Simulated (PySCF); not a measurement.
Gas-phase reaction: SnH4 + 2 NO ⇌ SnO2 + N2 + 4 H

Energies from PySCF, thermal terms from the rigid-rotor harmonic-oscillator model, ideal gas at 1 bar. † marks an energy on the PBE0/def2-TZVP geometry and frequencies. CCSD(T) freezes the core. Open shells (unrestricted): NO (multiplicity 2, electronic degeneracy 4), H (multiplicity 2); the rest are closed-shell singlets. Spin-orbit splitting is ignored; it lowers the true energy and changes the entropy of NO. B3LYP is the form with VWN-RPA correlation. Sn: scalar-relativistic def2 core potential, no spin-orbit coupling. SnO2: computed as isolated molecules; such fragments, hydroxides, amides, oligomers or adducts are transient or little studied in the gas. CCSD(T) isn't extrapolated to the basis-set limit; its ΔH°(298 K) is 634.8 kJ in def2-SVP and 578.7 kJ in def2-TZVPP. The harmonic model lacks anharmonicity and excited electronic states, which grow with temperature; levels with a mode under 35 cm⁻¹ are left out. Warning, large T1 diagnostic: SnO2 (CCSD(T)/def2-SVP†, CCSD(T)/def2-TZVPP†).

| level | ΔE electronic, kJ | ΔH°(298 K), kJ | ΔS°(298 K), J/K | ΔG°(1400 K), kJ |
|---|---|---|---|---|
| B3LYP/def2-TZVP† | 653 | 605 | 256 | 205 |
| CCSD(T)/def2-SVP† | 683 | 635 | 256 | 235 |
| CCSD(T)/def2-TZVPP† | 627 | 579 | 256 | 179 |
| r2SCAN/def2-TZVP† | 627 | 579 | 256 | 180 |
| LDA/def2-TZVP† | 677 | 629 | 256 | 229 |
ΔH° is lowest at CCSD(T)/def2-TZVPP† and highest at CCSD(T)/def2-SVP†. No reference value is set beside these.
